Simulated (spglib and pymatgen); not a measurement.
## CuH2SO5 in P-1

```cif
data_H4Cu2O10S2
_chemical_formula_sum 'Cu2 H4 S2 O10'
_space_group_name_H-M_alt 'P-1'
_space_group_IT_number 2
_space_group_name_Hall '-P 1'
_cell_length_a 5.05668
_cell_length_b 5.24511
_cell_length_c 7.81662
_cell_angle_alpha 108.984
_cell_angle_beta 108.003
_cell_angle_gamma 90.422
loop_
_atom_site_label
_atom_site_type_symbol
_atom_site_symmetry_multiplicity
_atom_site_Wyckoff_symbol
_atom_site_fract_x
_atom_site_fract_y
_atom_site_fract_z
_atom_site_occupancy
Cu1 Cu 1 h 0.50000 0.50000 0.50000 1
Cu2 Cu 1 a 0.00000 0.00000 0.00000 1
H1 H 2 i 0.17730 0.59540 0.22160 1
H2 H 2 i 0.02080 0.50850 0.68530 1
S1 S 2 i 0.39160 0.07030 0.75510 1
O1 O 2 i 0.25980 0.16340 0.90740 1
O2 O 2 i 0.29470 0.84180 0.15390 1
O3 O 2 i 0.66190 0.23350 0.32680 1
O4 O 2 i 0.28740 0.19820 0.61020 1
O5 O 2 i 0.14690 0.45300 0.27590 1
```

**Question.** Do the factor-group analysis of the Γ-point phonons.

**Answer.** Point group -1, 18 atoms in the primitive cell, 54 modes. Γ = 24Ag + 30Au. Acoustic: 3Au. IR active: 27Au. Raman active: 24Ag. Silent: none. (Labels as in phonopy's character tables, standard setting.)

**Question.** Can this crystal be polar, piezoelectric or chiral, and how many independent tensor components has it?

**Answer.** 
| Item | Value |
|---|---|
| Point group | -1 |
| Centre of inversion | yes |
| Chiral (Sohncke) group | no |
| Spontaneous polarisation | forbidden |
| Dielectric tensor | 6 independent; non-zero ε11, ε22, ε33, ε23, ε13, ε12 |
| Piezoelectric tensor | all zero |
| Elastic tensor | 21 independent; non-zero C11, C12, C13, C14, C15, C16, C22, C23, C24, C25, C26, C33, C34, C35, C36, C44, C45, C46, C55, C56, C66 |

(Cartesian frame: a along x, b in the xy plane; Voigt indices.)

Structure: Materials Project mp-24522, relaxed with DFT. Analysis: spglib and pymatgen, 0.01 Å.
